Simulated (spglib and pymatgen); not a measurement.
Space group P-1 (No. 2); a = 4.2668 Å, b = 6.6696 Å, c = 8.2660 Å, α = 81.93°, β = 89.29°, γ = 72.16°

```json
[
 {"atom": "La", "site": "2i", "symmetry": "1", "x": "0.2113", "y": "0.0329", "z": "0.2221"},
 {"atom": "B", "site": "2i", "symmetry": "1", "x": "0.1648", "y": "0.3499", "z": "0.8526"},
 {"atom": "B", "site": "2i", "symmetry": "1", "x": "0.4385", "y": "0.4373", "z": "0.1928"},
 {"atom": "Cl", "site": "2i", "symmetry": "1", "x": "0.1477", "y": "0.2002", "z": "0.5433"},
 {"atom": "O", "site": "2i", "symmetry": "1", "x": "0.1008", "y": "0.4649", "z": "0.1770"},
 {"atom": "O", "site": "2i", "symmetry": "1", "x": "0.5246", "y": "0.6244", "z": "0.1816"},
 {"atom": "O", "site": "2i", "symmetry": "1", "x": "0.6347", "y": "0.2362", "z": "0.2082"},
 {"atom": "O", "site": "2i", "symmetry": "1", "x": "0.1611", "y": "0.1544", "z": "0.9202"}
]
```

Question: Expand the sites to the full conventional cell.

Answer: 16 atoms, in fractional coordinates:

| atom | x | y | z |
|---|---|---|---|
| La | 0.2113 | 0.0329 | 0.2221 |
| La | 0.7887 | 0.9671 | 0.7779 |
| B | 0.1648 | 0.3499 | 0.8526 |
| B | 0.8352 | 0.6501 | 0.1474 |
| B | 0.4385 | 0.4373 | 0.1928 |
| B | 0.5615 | 0.5627 | 0.8072 |
| Cl | 0.1477 | 0.2002 | 0.5433 |
| Cl | 0.8523 | 0.7998 | 0.4567 |
| O | 0.1008 | 0.4649 | 0.1770 |
| O | 0.8992 | 0.5351 | 0.8230 |
| O | 0.4754 | 0.3756 | 0.8184 |
| O | 0.5246 | 0.6244 | 0.1816 |
| O | 0.3653 | 0.7638 | 0.7918 |
| O | 0.6347 | 0.2362 | 0.2082 |
| O | 0.1611 | 0.1544 | 0.9202 |
| O | 0.8389 | 0.8456 | 0.0798 |

The structure is the DFT-relaxed one (GGA, GGA+U or r2SCAN) of Materials Project entry mp-559417. Worked out with spglib and pymatgen to 0.01 Å.
